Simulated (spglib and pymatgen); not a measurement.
Film: Sm(GeRh)2, I4/mmm (No. 139), a = b = 4.1346 Å, c = 10.4017 Å, α = β = γ = 90.00°.

Substrate: TiO2, P4₂/mnm (No. 136), a = b = 4.5998 Å, c = 2.9592 Å, α = β = γ = 90.00°; face (110).

Task: Find a small coincidence cell for low-index faces of Sm(GeRh)2 on TiO2 (110), and its misfit.

Result: Several could match; the one computed here: lattice matching after Zur and McGill, cells up to 250 Å², about 3 % in length and 1 % in angle, strain as put on the film; geometry alone, chemistry at the interface ignored.

| film face | film meshes | substrate meshes | area (Å²) | side 1 (Å) | side 2 (Å) | angle (°) | strain 1 (%) | strain 2 (%) |
|---|---|---|---|---|---|---|---|---|
| (001) | 9 | 8 | 154.0 | 5.92 | 26.19 | 83.5 | +1.2 | -1.1 |
| (100) | none | – | – | – | – | – | – | – |
| (110) | 5 | 8 | 154.0 | 5.92 | 26.19 | 83.5 | +1.2 | +0.1 |
| (101) | 10 | 12 | 231.0 | 5.92 | 39.14 | 85.7 | -0.8 | +0.7 |

TiO2: The structure is the DFT-relaxed one (GGA, GGA+U or r2SCAN) of Materials Project entry mp-2657.

Coordinates from mp-5161 of the Materials Project (computed, not measured). (spglib and pymatgen; tolerance 0.01 Å.)
